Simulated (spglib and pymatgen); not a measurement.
An unreduced description of a crystal follows.

```
CELL_PARAMETERS angstrom
      0.00000     0.00000    -5.54532
      0.00000     7.07036     0.00000
      7.28846    -7.07036     5.54532
ATOMIC_POSITIONS crystal
  Er 0.28347 0.68364 0.91333
  Er 0.57593 0.18364 0.41333
  Er 0.33991 0.74008 0.46977
  Er 0.63237 0.24008 0.96977
  Ge 0.22155 0.33157 0.56126
  Ge 0.98213 0.09215 0.82184
  Ge 0.93371 0.83157 0.06126
  Ge 0.69429 0.59215 0.32184
  Pd 0.68843 0.72703 0.75796
  Pd 0.86023 0.82951 0.25796
  Pd 0.05561 0.09421 0.62514
  Pd 0.05561 0.69669 0.62514
  Pd 0.86023 0.22703 0.25796
  Pd 0.22741 0.19669 0.12514
  Pd 0.22741 0.59421 0.12514
  Pd 0.68843 0.32951 0.75796
```

Find the space group, the conventional cell and the occupied Wyckoff positions.

Orthorhombic, point group mmm, Pearson symbol oP16; the primitive cell holds 16 atoms. Sites, in one of the equivalent choices of origin:

Space group Pnma (No. 62); a = 7.288 Å, b = 7.070 Å, c = 5.545 Å, α = β = γ = 90.00°

```
atom  site  symmetry       x       y       z
----  ----  --------  ------  ------  ------
Er      4c       .m.  0.0282  0.7500  0.3538
Ge      4c       .m.  0.1197  0.2500  0.1439
Pd      8d         1  0.3164  0.0512  0.4141
```

Coordinates from mp-20819 of the Materials Project (computed, not measured). Worked out with spglib and pymatgen to 0.01 Å.
